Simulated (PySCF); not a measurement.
The scaffold SiH2Cl-X carries different groups X. Gas-phase values, no solvent. One relaxed conformer stands for each flexible species; it need not be the lowest. Strings in code marks are SMILES.

Excitations are Tamm–Dancoff values on a coarser integration grid. The basis has no diffuse functions, so Rydberg states are missing or too high.

A: X = isopropyl
B: X = hydroxy (`O[SiH2]Cl` (H–O–Si–Cl torsion 61°))
C: X = AlH2
D: X = iodo

### Question
Put the candidates in order of S1–T1 gap (TDA), lowest first, for PBE-D3(BJ)/def2-TZVP // PBE0-D4/def2-TZVP in PySCF 2.14.0.

### Answer
B (0.24 eV), A (0.30 eV), D (0.42 eV), C (0.64 eV)
